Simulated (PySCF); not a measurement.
Computed shifts of a molecule C4H5ClSi, B3LYP/pcSseg-1 (PySCF), GIAO, gas phase, atoms alike by connectivity averaged where their shifts nearly agree, in ppm (number of nuclei): ¹³C: 143.7 (1), 126.6 (1), 116.9 (1), 96.9 (1). ²⁹Si: -43.6 (1). ¹H: 6.42 (1), 6.20 (1), 6.19 (1), 5.44 (2). References: ¹³C against TMS (σ = 181.3 ppm); ²⁹Si against TMS (σ = 338.7 ppm); ³⁵Cl against HCl (σ = 933.3 ppm); ¹H against TMS (σ = 31.68 ppm), references at their B3LYP-D3(BJ)/def2-TZVP geometries, non-relativistic (without spin–orbit terms, shifts of atoms bonded to Cl or Br come out too high). Geometry optimised at B3LYP-D3(BJ)/def2-SVP. The values are those of a single conformer.

Problem. Which structure fits?
A. C#C[Si@H](Cl)C=C
B. C#C/C=C\[SiH2]Cl
C. C=CC#C[SiH2]Cl
D. C#C/C([SiH3])=C\Cl

Solution. C, C=CC#C[SiH2]Cl
